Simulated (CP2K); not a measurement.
Consider imidazolium at its PBE geometry (Å).

```xyz
10

C     0.0773   -1.1715    0.1664
C    -1.0728   -0.4887   -0.1180
N    -0.7203    0.8461   -0.2342
C     0.5970    0.9941   -0.0320
N     1.0901   -0.2287    0.2130
H     0.2564   -2.2253    0.3374
H    -2.0912   -0.8339   -0.2422
H    -1.3615    1.6102   -0.4403
H     1.1540    1.9226   -0.0565
H     2.0708   -0.4248    0.4065
```

Method: CP2K XAS_TDP, all-electron GAPW, PBEh(45%), aug-cc-pVDZ, TDA, no relativity.

Question: Predict the bright core excitations at the C K edge.

Leading lines: C1 282.69 eV, C2 282.69 eV and C4 282.79 eV. The leading line of an atom is its first one with 35 % of the strongest within 2.5 eV of its lowest line over the strength cut. 

The first six lines of each atom with a strength over 0.0015:

| atom | energy (eV) | states | strength, one atom |
| --- | --- | --- | --- |
| C1 (bonded to C, N and H) | 282.69 | 1 | 0.0571 |
|  | 286.26 | 1 | 0.0163 |
|  | 287.19 | 1 | 0.0145 |
|  | 287.60 | 1 | 0.0056 |
|  | 288.02 | 1 | 0.0061 |
|  | 288.32 | 1 | 0.0035 |
| C2 (bonded to C, N and H) | 282.69 | 1 | 0.0571 |
|  | 286.26 | 1 | 0.0163 |
|  | 287.19 | 1 | 0.0146 |
|  | 287.60 | 1 | 0.0056 |
|  | 288.02 | 1 | 0.0062 |
|  | 288.32 | 1 | 0.0035 |
| C4 (bonded to 2 N and H) | 282.79 | 1 | 0.0634 |
|  | 287.56 | 1 | 0.0179 |
|  | 288.31 | 1 | 0.0164 |
|  | 288.73 | 1 | 0.0019 |
|  | 289.68 | 1 | 0.0059 |
|  | 289.71 | 1 | 0.0124 |

Lines are vertical, at one geometry, with no vibrational structure. Without a correction of the core level, line positions, and the gaps between valence and Rydberg lines, follow the share of exact exchange. At this level such K lines come out 3 to 6 eV under measured ones. These values hold no scalar relativity, about 0.1 eV for C 1s. Rydberg lines, and the discretised continuum above threshold, depend on the basis and the box. The ion (charge +1) is isolated, with no counter-ion or solvent.

Run time: 51 s on 2 threads of Arm Neoverse V2, shared host (CP2K, core-level spectrum, PBEh(45%), all-electron, C3H5N2, 10 atoms, charge +1, basis aug-cc-pVDZ).

[Banner, clock and machine lines of the logs are left out without a mark of their own.]

[Logs are printed without paths, hosts, clocks, repeated set-up lines and the standing remarks that a program may print on its own settings, such as how far it seeks lower states.]

[Hosts, paths, dates, database ids (printed as entryN), source tags and the programs' standing remarks are cut or masked in the printed files.]
